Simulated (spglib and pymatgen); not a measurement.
Cs2Li2SiO4: one structure

Space group P-1 (No. 2); a = 5.5542 Å, b = 5.7482 Å, c = 9.2665 Å, α = 84.00°, β = 76.39°, γ = 87.39°

```tsv
atom	site	symmetry	x	y	z
Cs	2i	1	0.5193	0.1535	0.2845
Cs	2i	1	0.2106	0.2668	0.9836
Li	2i	1	0.3015	0.4105	0.5794
Li	2i	1	0.0660	0.8148	0.5608
Si	2i	1	0.1426	0.6835	0.2967
O	2i	1	0.3522	0.6412	0.4001
O	2i	1	0.0047	0.5578	0.7059
O	2i	1	0.0743	0.1399	0.6111
O	2i	1	0.2651	0.7927	0.1282
```

### Question
Which lines does a powder of this crystal give with neutron radiation (λ = 1.5401 Å)?

### Answer
Simulated powder pattern, neutron, λ = 1.5401 Å (kinematic, ideal powder, no thermal factors, coherent scattering alone; the 30 strongest lines at most, above 1 %, up to 2θ = 90°):

```json
[
 {"2θ (°)": "17.08", "I/Imax (%)": "43", "hkl": "(101)"},
 {"2θ (°)": "17.56", "I/Imax (%)": "45", "hkl": "(011)"},
 {"2θ (°)": "22.88", "I/Imax (%)": "44", "hkl": "(1 -1 0)"},
 {"2θ (°)": "26.19", "I/Imax (%)": "38", "hkl": "(112)"},
 {"2θ (°)": "26.62", "I/Imax (%)": "56", "hkl": "(1 1 -1)"},
 {"2θ (°)": "28.83", "I/Imax (%)": "39", "hkl": "(1 -1 2)"},
 {"2θ (°)": "29.87", "I/Imax (%)": "61", "hkl": "(003)"},
 {"2θ (°)": "31.26", "I/Imax (%)": "29", "hkl": "(020)"},
 {"2θ (°)": "31.96", "I/Imax (%)": "66", "hkl": "(-1 1 2)"},
 {"2θ (°)": "33.50", "I/Imax (%)": "33", "hkl": "(1 1 -2)"},
 {"2θ (°)": "34.55", "I/Imax (%)": "57", "hkl": "(202)"},
 {"2θ (°)": "34.62", "I/Imax (%)": "100", "hkl": "(121)"},
 {"2θ (°)": "35.17", "I/Imax (%)": "67", "hkl": "(0 -1 3)+(120)"},
 {"2θ (°)": "36.91", "I/Imax (%)": "48", "hkl": "(-2 0 1)+(212)"},
 {"2θ (°)": "36.96", "I/Imax (%)": "28", "hkl": "(122)"},
 {"2θ (°)": "37.02", "I/Imax (%)": "64", "hkl": "(1 -2 1)"},
 {"2θ (°)": "39.19", "I/Imax (%)": "37", "hkl": "(2 -1 2)"},
 {"2θ (°)": "39.41", "I/Imax (%)": "61", "hkl": "(203)"},
 {"2θ (°)": "41.24", "I/Imax (%)": "42", "hkl": "(114)"},
 {"2θ (°)": "41.68", "I/Imax (%)": "37", "hkl": "(-1 2 2)"},
 {"2θ (°)": "46.75", "I/Imax (%)": "29", "hkl": "(2 -2 0)+(1 -2 3)"},
 {"2θ (°)": "51.31", "I/Imax (%)": "32", "hkl": "(1 1 -4)"},
 {"2θ (°)": "54.06", "I/Imax (%)": "32", "hkl": "(1 -1 5)"},
 {"2θ (°)": "55.07", "I/Imax (%)": "36", "hkl": "(-1 3 2)"},
 {"2θ (°)": "58.82", "I/Imax (%)": "40", "hkl": "(-1 1 5)"},
 {"2θ (°)": "64.25", "I/Imax (%)": "54", "hkl": "(324)"},
 {"2θ (°)": "65.02", "I/Imax (%)": "33", "hkl": "(041)"},
 {"2θ (°)": "70.82", "I/Imax (%)": "33", "hkl": "(4 -1 2)"},
 {"2θ (°)": "73.80", "I/Imax (%)": "36", "hkl": "(2 3 -3)"},
 {"2θ (°)": "81.41", "I/Imax (%)": "28", "hkl": "(317)+(307)"}
]
```

Structure: Materials Project mp-504849, relaxed with DFT. Worked out with spglib and pymatgen to 0.01 Å.
